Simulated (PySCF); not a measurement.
Gas-phase reaction: 2 TaCl3NH + 2 Cl2 → 2 TaCl5 + NH2 + N

Computed with PySCF and rigid-rotor harmonic-oscillator thermochemistry at 1 bar. † marks an energy on the PBE0/def2-TZVP geometry and frequencies; other levels use their own. MP2 and CCSD(T) freeze the core. Open shells (unrestricted): NH2 (multiplicity 2), N (multiplicity 4); the rest are closed-shell singlets. Ta: scalar-relativistic def2 core potential, no spin-orbit coupling. TaCl3NH: computed as isolated molecules; such fragments, hydroxides, amides, oligomers or adducts are transient or little studied in the gas. MP2 isn't extrapolated to the basis-set limit; its ΔH°(298 K) is 76.2 kJ in def2-SVP and 127.0 kJ in def2-TZVPP. CCSD(T) isn't extrapolated to the basis-set limit. The harmonic model lacks anharmonicity and excited electronic states, which grow with temperature; levels with a mode under 35 cm⁻¹ are left out. Soft modes under 120 cm⁻¹ make the harmonic entropy rough for TaCl3NH, TaCl5.

ΔH° and ΔS° at 298 K: BLYP/def2-TZVP† 178 kJ, -20 J/K; CCSD(T)/def2-SVP† 33 kJ, -20 J/K; HF/def2-TZVP† -219 kJ, -20 J/K; MP2/def2-TZVPP† 127 kJ, -20 J/K; PBE/def2-SVP 125 kJ, -23 J/K; PBE0/def2-QZVP† 112 kJ, -20 J/K.

**Question.** With the heat capacities included, give log10 K (1 bar) at 800, 1200, 1800, 2000, 2500 K from BLYP/def2-TZVP†, CCSD(T)/def2-SVP†, HF/def2-TZVP†, MP2/def2-TZVPP†, PBE/def2-SVP, PBE0/def2-QZVP†.

**Answer.** 
```
T (K)  BLYP/def2-TZVP†  CCSD(T)/def2-SVP†  HF/def2-TZVP†  MP2/def2-TZVPP†  PBE/def2-SVP  PBE0/def2-QZVP†
-----  ---------------  -----------------  -------------  ---------------  ------------  ---------------
800              -12.4               -2.9           13.6             -9.1          -9.1             -8.1
1200              -8.4               -2.0            9.0             -6.1          -6.2             -5.5
1800              -5.6               -1.4            5.9             -4.1          -4.3             -3.7
2000              -5.1               -1.3            5.3             -3.7          -3.9             -3.3
2500              -4.0               -1.0            4.3             -3.0          -3.2             -2.7
```
